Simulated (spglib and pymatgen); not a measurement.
Space group Pnma (No. 62); a = 6.951 Å, b = 4.338 Å, c = 6.620 Å, α = β = γ = 90.00°

| atom | site | symmetry | x | y | z |
|---|---|---|---|---|---|
| Li | 4c | .m. | 0.1598 | 0.2500 | 0.1091 |
| B | 4c | .m. | 0.3035 | 0.2500 | 0.4283 |
| H | 8d | 1 | 0.1990 | 0.0253 | 0.4274 |
| H | 4c | .m. | 0.0918 | 0.7500 | 0.0756 |
| H | 4c | .m. | 0.3998 | 0.2500 | 0.2741 |

Problem. Describe the stacking of atomic layers parallel to (001) and the surface mesh of an ideal cut.

Solution. Surface mesh 4.338 Å × 6.951 Å, angle 90.0°, area 30.15 Å². The stacking repeats (up to a lateral shift) every 6.620 Å. Layers (atoms within 0.1 Å grouped), per mesh:

```
layer  height (Å)  atoms  gap to next (Å)
-----  ----------  -----  ---------------
1            0.01   B H3             0.24
2            0.25     Li             0.77
3            1.02      H             0.32
4            1.34      H             0.77
5            2.11     Li             0.24
6            2.35   H3 B             0.97
7            3.32   B H3             0.24
8            3.56     Li             0.77
9            4.33      H             0.32
10           4.65      H             0.77
11           5.42     Li             0.24
12           5.66   H3 B             0.97
```

Coordinates from mp-30209 of the Materials Project (computed, not measured). Worked out with spglib and pymatgen to 0.01 Å.
